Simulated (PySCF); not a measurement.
Gas-phase reaction: 3 InHCl2 = InH2Cl + HCl + 2 InCl2

Computed with PySCF and rigid-rotor harmonic-oscillator thermochemistry at 1 bar. † marks an energy on the PBE0/def2-TZVP geometry and frequencies. MP2 and CCSD(T) freeze the core. Open shells (unrestricted): InCl2 (multiplicity 2); the rest are closed-shell singlets. B3LYP is the form with VWN-RPA correlation. In: scalar-relativistic def2 core potential, no spin-orbit coupling. InHCl2, InH2Cl, InCl2: computed as isolated molecules; such fragments, hydroxides, amides, oligomers or adducts are transient or little studied in the gas. MP2 isn't extrapolated to the basis-set limit. CCSD(T) isn't extrapolated to the basis-set limit.

```json
[
 {"level": "B3LYP/def2-TZVP†", "ΔH°(298 K), kJ": "[?]"},
 {"level": "BLYP/def2-TZVP†", "ΔH°(298 K), kJ": "[?]"},
 {"level": "CCSD(T)/def2-SVP†", "ΔH°(298 K), kJ": "[?]"},
 {"level": "CCSD(T)/def2-TZVPP†", "ΔH°(298 K), kJ": "232"},
 {"level": "HF/def2-TZVP†", "ΔH°(298 K), kJ": "182"},
 {"level": "M06-2X/def2-TZVP†", "ΔH°(298 K), kJ": "219"},
 {"level": "MP2/def2-TZVPP†", "ΔH°(298 K), kJ": "242"},
 {"level": "PBE/def2-TZVP†", "ΔH°(298 K), kJ": "[?]"},
 {"level": "LDA/def2-TZVP†", "ΔH°(298 K), kJ": "238"}
]
```

Problem. Complete the blanks.

Solution. 
- B3LYP/def2-TZVP†, ΔH°(298 K), kJ: 191
- BLYP/def2-TZVP†, ΔH°(298 K), kJ: 168
- CCSD(T)/def2-SVP†, ΔH°(298 K), kJ: 228
- PBE/def2-TZVP†, ΔH°(298 K), kJ: 195
